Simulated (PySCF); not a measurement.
Gas-phase reaction: H₂O + CH₃OH = HCOOH + 4 H

Computed with PySCF and rigid-rotor harmonic-oscillator thermochemistry at 1 bar. The comparison is the NASA 1993 polynomial table, which mixes measured and estimated data. † marks an energy on the PBE0/def2-TZVP geometry and frequencies; other levels use their own. MP2 freezes the core. 6-31G* has spherical d functions here. Open shells (unrestricted): H (multiplicity 2); the rest are closed-shell singlets. For this reaction the table lies outside the span of B3LYP, CCSD(T), M06-2X, MP2, PBE0, r2SCAN, ωB97M-V, ωB97X-V in their largest bases here; which side is off was not settled. MP2 isn't extrapolated to the basis-set limit.

Levels: a) MP2/def2-TZVPP†; b) ωB97X-V/def2-TZVP†; c) HF/6-31G*; d) PBE/def2-TZVP†; e) PBE/def2-SVP.

Q: Order the levels by the distance of their ΔH°(298 K) from the table for this reaction, closest first.

A: b (-32 kJ), a (-56 kJ), d (-72 kJ), e (-111 kJ), c (-268 kJ)

The table gives 936 kJ. The order holds for this reaction alone, and for the 1993 entries, some of which have been revised since.
